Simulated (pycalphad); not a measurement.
**Effect of Cu content in Al-Mg-Cu**

Source of the numbers: pycalphad with the COST 507 light-alloy database (1999); pressure 1 atm. The database dates from 1999; later assessments differ in places, in temperatures and in the compounds included. Phase fractions are per mole of atoms. Diffusion is slow at the low end, where real alloys seldom reach equilibrium.

```tsv
alloy	liquidus (°C)	first solid	solidus (°C)	phases at 77 °C
Al-0.5Mg-0.21Cu (at.%)	657	FCC_A1	640	FCC_A1 0.99, SPHASE 0.01, TAU under 0.01
Al-0.5Mg-0.31Cu (at.%)	656	FCC_A1	634	FCC_A1 0.99, SPHASE 0.01
Al-0.5Mg-0.41Cu (at.%)	656	FCC_A1	628	FCC_A1 0.98, SPHASE 0.02
Al-0.5Mg-0.62Cu (at.%)	654	FCC_A1	616	FCC_A1 0.98, SPHASE 0.02, ALCU_THETA under 0.01
Al-0.5Mg-0.82Cu (at.%)	653	FCC_A1	605	FCC_A1 0.97, SPHASE 0.02, ALCU_THETA 0.01
Al-0.5Mg-1.23Cu (at.%)	651	FCC_A1	585	FCC_A1 0.96, ALCU_THETA 0.02, SPHASE 0.02
```

Database names, with the compositions (at.%) that they take in these runs: ALCU_THETA: Al 67 Cu 32; SPHASE: Al 50 Mg 25 Cu 25; TAU: Al 49 Mg 39 Cu 11. FCC_A1 is fcc.
